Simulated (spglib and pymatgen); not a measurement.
Simulated powder pattern, Co Kα, λ = 1.79026 Å (kinematic, ideal powder, no thermal factors, no anomalous dispersion; the 14 strongest lines at most, above 1 %, up to 2θ = 90°):

| 2θ (°) | I/Imax (%) |
|---|---|
| 18.80 | 52 |
| 23.70 | 42 |
| 27.03 | 21 |
| 33.67 | 100 |
| 33.97 | 76 |
| 35.88 | 52 |
| 37.44 | 67 |
| 37.83 | 55 |
| 38.54 | 76 |
| 38.92 | 27 |
| 53.77 | 51 |
| 56.44 | 44 |
| 63.25 | 20 |
| 66.99 | 30 |

Problem. To which candidate does the pattern belong?
A. Yb2SiO5, C2/c (No. 15), a = 15.8347 Å, b = 6.3702 Å, c = 11.2081 Å, α = γ = 90.00°, β = 128.30°
B. Gd2SiO5, P2₁/c (No. 14), a = 9.1392 Å, b = 7.0465 Å, c = 6.7448 Å, α = γ = 90.00°, β = 107.45°
C. Tm2SiO5, P2₁/c (No. 14), a = 9.0247 Å, b = 6.6634 Å, c = 6.6030 Å, α = γ = 90.00°, β = 102.59°
D. Lu2SiO5, C2/c (No. 15), a = 14.1677 Å, b = 6.5885 Å, c = 10.1318 Å, α = γ = 90.00°, β = 122.08°

Solution. B, Gd2SiO5, P2₁/c (No. 14), a = 9.1392 Å, b = 7.0465 Å, c = 6.7448 Å, α = γ = 90.00°, β = 107.45°

Other candidates: Tm2SiO5, DFT-relaxed, Materials Project mp-17704; Yb2SiO5, DFT-relaxed, Materials Project mp-17702; Lu2SiO5, DFT-relaxed, Materials Project mp-16969.

Structure: Materials Project mp-542831, relaxed with DFT. By spglib and pymatgen, symprec 0.01 Å.
